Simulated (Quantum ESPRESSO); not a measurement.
pw.x input (Quantum ESPRESSO 7.5; PBE, PseudoDojo standard norm-conserving files, scalar-relativistic):

```
&CONTROL
  calculation = 'scf'
  pseudo_dir = './pseudo'
  outdir = './out'
  tprnfor = .true.
  tstress = .true.
/
&SYSTEM
  ibrav = 0
  nat = 6
  ntyp = 4
  ecutwfc = 86.0
  ecutrho = 344.0
  occupations = 'smearing'
  smearing = 'fd'
  degauss = 0.002
  nbnd = 54
/
&ELECTRONS
  conv_thr = 6e-10
/
ATOMIC_SPECIES
Ge 72.6300 Ge.upf
Se 78.9710 Se.upf
Te 127.6000 Te.upf
Pb 207.2000 Pb.upf
CELL_PARAMETERS angstrom
  4.250884833651   0.000000000000   0.000000000000
 -2.125442416825   3.681374254504   0.000000000000
  0.000000000000   0.000000000000  10.609254346000
ATOMIC_POSITIONS crystal
Ge   0.000000000000   0.000000000000   0.007240698500
Se   0.333333333333   0.666666666667   0.159407433500
Se   0.000000000000   0.000000000000   0.500184759100
Te   0.666666666667   0.333333333333   0.862888273800
Pb   0.666666666667   0.333333333333   0.315091651200
Pb   0.333333333333   0.666666666667   0.655177183800
K_POINTS automatic
9 9 4 0 0 0
```

End of the output:

```

[...]
     the Fermi energy is    10.0261 ev
!    total energy              =   -1152.86105434 Ry
     estimated scf accuracy    <          5.3E-11 Ry
     smearing contrib. (-TS)   =      -0.00000001 Ry
     internal energy E=F+TS    =   -1152.86105433 Ry
     The total energy is F=E-TS. E is the sum of the following terms:
     one-electron contribution =    -524.14036765 Ry
     hartree contribution      =     304.96364445 Ry
     xc contribution           =    -267.69530005 Ry
     ewald contribution        =    -665.98903108 Ry
     convergence has been achieved in  14 iterations
     Forces acting on atoms (cartesian axes, Ry/au):
     atom    1 type  1   force =     0.00000000    0.00000000    0.00307191
     atom    2 type  2   force =     0.00000000    0.00000000   -0.00295172
     atom    3 type  2   force =     0.00000000    0.00000000   -0.00182618
     atom    4 type  3   force =     0.00000000   -0.00000000   -0.00290204
     atom    5 type  4   force =     0.00000000    0.00000000    0.00247512
     atom    6 type  4   force =     0.00000000    0.00000000    0.00213291
     Total force =     0.006370     Total SCF correction =     0.000047
     Computing stress (Cartesian axis) and pressure
          total   stress  (Ry/bohr**3)                   (kbar)     P=       29.58
   0.00020189  -0.00000000   0.00000000           29.70       -0.00        0.00
  -0.00000000   0.00020189  -0.00000000           -0.00       29.70       -0.00
   0.00000000  -0.00000000   0.00019949            0.00       -0.00       29.35
```
In a gapped system the printed Fermi energy is only some level inside the gap.

Spin-orbit coupling is not included.

Geometry relaxed with PBEsol.
